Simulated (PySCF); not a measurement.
Gas-phase reaction: 3 Ga(CH₃)₃ + CH₄ ⇌ 3 GaH(CH₃)₂ + C₄H₁₀ (n-butane)

Energies from PySCF, thermal terms from the rigid-rotor harmonic-oscillator model, ideal gas at 1 bar. S°(298 K) at PBE0/def2-TZVP differs from the NASA 1993 table for C₄H₁₀ (n-butane) (-9 J/mol/K); whether the harmonic model or the table's entry is off was not settled. † marks an energy on the PBE0/def2-TZVP geometry and frequencies; other levels use their own. MP2 freezes the core. All species are closed-shell singlets. Ga: all electrons, no relativistic terms. Methyl groups turn as free rotors in Ga(CH₃)₃, GaH(CH₃)₂. GaH(CH₃)₂: computed as isolated molecules; such fragments, hydroxides, amides, oligomers or adducts are transient or little studied in the gas. MP2 isn't extrapolated to the basis-set limit; its ΔH°(298 K) is 80.0 kJ in def2-SVP and 121.5 kJ in def2-TZVPP. The harmonic model lacks anharmonicity and excited electronic states, which grow with temperature; levels with a mode under 35 cm⁻¹ are left out. Internal rotation in C₄H₁₀ (n-butane) is treated as a harmonic vibration of one conformer, which makes the entropy rough.

ΔH° and ΔS° at 298 K: HF/def2-TZVP† 73 kJ, 5 J/K; MP2/def2-TZVPP† 122 kJ, 5 J/K; PBE/def2-SVP 77 kJ, 3 J/K.

### Question
With the heat capacities included, give log10 K (1 bar) at 600, 800, 1000, 2000, 2500 K from HF/def2-TZVP†, MP2/def2-TZVPP†, PBE/def2-SVP.

### Answer
```
T (K)  HF/def2-TZVP†  MP2/def2-TZVPP†  PBE/def2-SVP
-----  -------------  ---------------  ------------
600             -6.2            -10.4          -6.7
800             -4.6             -7.8          -5.0
1000            -3.6             -6.2          -4.0
2000            -1.5             -2.8          -1.7
2500            -1.0             -2.0          -1.2
```
